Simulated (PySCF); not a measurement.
Gas-phase reaction: C₂F₅ + CF₄ = 3 CF₃

Energies from PySCF, thermal terms from the rigid-rotor harmonic-oscillator model, ideal gas at 1 bar. † marks an energy on the PBE0/def2-TZVP geometry and frequencies. MP2 and CCSD(T) freeze the core. Open shells (unrestricted): C₂F₅ (multiplicity 2), CF₃ (multiplicity 2); the rest are closed-shell singlets. C₂F₅: computed as isolated molecules; such fragments, hydroxides, amides, oligomers or adducts are transient or little studied in the gas. MP2 isn't extrapolated to the basis-set limit; its ΔH°(298 K) is 431.9 kJ in def2-SVP and 429.2 kJ in def2-TZVPP. CCSD(T) isn't extrapolated to the basis-set limit. The harmonic model lacks anharmonicity and excited electronic states, which grow with temperature; levels with a mode under 35 cm⁻¹ are left out. Internal rotation in C₂F₅ is treated as a harmonic vibration of one conformer, which makes the entropy rough.

ΔH° and ΔS° at 298 K: CCSD(T)/def2-SVP† 427 kJ, 191 J/K; MP2/def2-SVP† 432 kJ, 191 J/K; PBE/def2-TZVP† 389 kJ, 191 J/K; LDA/def2-TZVP† 470 kJ, 191 J/K.

Task: With the heat capacities included, give log10 K (1 bar) at 1000, 1200, 1800, 2000, 2500 K from CCSD(T)/def2-SVP†, MP2/def2-SVP†, PBE/def2-TZVP†, LDA/def2-TZVP†.

Result: 
```
T (K)  CCSD(T)/def2-SVP†  MP2/def2-SVP†  PBE/def2-TZVP†  LDA/def2-TZVP†
-----  -----------------  -------------  --------------  --------------
1000               -12.6          -12.8           -10.6           -14.8
1200                -8.9           -9.2            -7.3           -10.8
1800                -3.0           -3.1            -1.9            -4.2
2000                -1.8           -1.9            -0.8            -2.9
2500                 0.3            0.2             1.1            -0.6
```
